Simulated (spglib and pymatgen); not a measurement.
Total pair distribution g(r) of the ideal crystal, all pairs weighted alike, broadened by a Gaussian of σ = 0.08 Å:

(r (Å), g(r)): (2.3, 0.00); (2.4, 0.05); (2.5, 0.94); (2.6, 3.90); (2.7, 3.68); (2.8, 1.60); (2.9, 2.51); (3.0, 1.75); (3.1, 1.71); (3.2, 2.22); (3.3, 0.68); (3.4, 0.05); (3.5, 0.08); (3.6, 0.59); (3.7, 1.22); (3.8, 0.97); (3.9, 0.26); (4.0, 0.02); (4.1, 0.00); (4.2, 0.00); (4.3, 0.11); (4.4, 1.08); (4.5, 2.54); (4.6, 1.60); (4.7, 0.38); (4.8, 0.51); (4.9, 1.18); (5.0, 1.79); (5.1, 2.01); (5.2, 1.76); (5.3, 1.05); (5.4, 1.13); (5.5, 2.28); (5.6, 1.60); (5.7, 0.70); (5.8, 0.38); (5.9, 0.26); (6.0, 0.05)

Problem. To which candidate does the pair distribution belong?
A. ErGa3Os, Pm-3m (No. 221), a = b = c = 6.3524 Å, α = β = γ = 90.00°
B. Er(SiOs)2, I4/mmm (No. 139), a = b = 4.1629 Å, c = 9.5176 Å, α = β = γ = 90.00°
C. Er2GaCo2, Immm (No. 71), a = 4.0799 Å, b = 5.2901 Å, c = 8.1729 Å, α = β = γ = 90.00°

Solution. A, ErGa3Os, Pm-3m (No. 221), a = b = c = 6.3524 Å, α = β = γ = 90.00°

Other candidates: Er(SiOs)2, DFT-relaxed, Materials Project mp-3958; Er2GaCo2, DFT-relaxed, Materials Project mp-1207017.

The structure is the DFT-relaxed one (GGA, GGA+U or r2SCAN) of Materials Project entry mp-1213036. (spglib and pymatgen; tolerance 0.01 Å.)
